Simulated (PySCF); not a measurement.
Gas-phase reaction: SiF₂ + Si + 3 SiO(OH)₂ → 2 SiF(OH)₃ + Si₃O₃

Method: PySCF energies plus ideal-gas RRHO corrections (1 bar). † marks an energy on the PBE0/def2-TZVP geometry and frequencies; other levels use their own. MP2 and CCSD(T) freeze the core. Open shells (unrestricted): Si (multiplicity 3); the rest are closed-shell singlets. Spin-orbit splitting is ignored; it lowers the true energy and changes the entropy of Si. SiO(OH)₂, SiF(OH)₃, Si₃O₃: computed as isolated molecules; such fragments, hydroxides, amides, oligomers or adducts are transient or little studied in the gas. MP2 isn't extrapolated to the basis-set limit. CCSD(T) isn't extrapolated to the basis-set limit. Warning, point group unlike the PBE0 one: SiF(OH)₃ (PBE/def2-SVP).

```tsv
level	ΔH°(298 K), kJ
CCSD(T)/def2-SVP†	(withheld)
CCSD(T)/def2-TZVPP†	(withheld)
HF/def2-TZVP†	-944
MP2/def2-TZVPP†	-949
PBE/def2-SVP	-936
PBE0/def2-QZVP†	-956
ωB97X-V/def2-TZVP†	(withheld)
```

Question: What belongs in the gaps?

Answer: 
- CCSD(T)/def2-SVP†, ΔH°(298 K), kJ: -958
- CCSD(T)/def2-TZVPP†, ΔH°(298 K), kJ: -968
- ωB97X-V/def2-TZVP†, ΔH°(298 K), kJ: -993
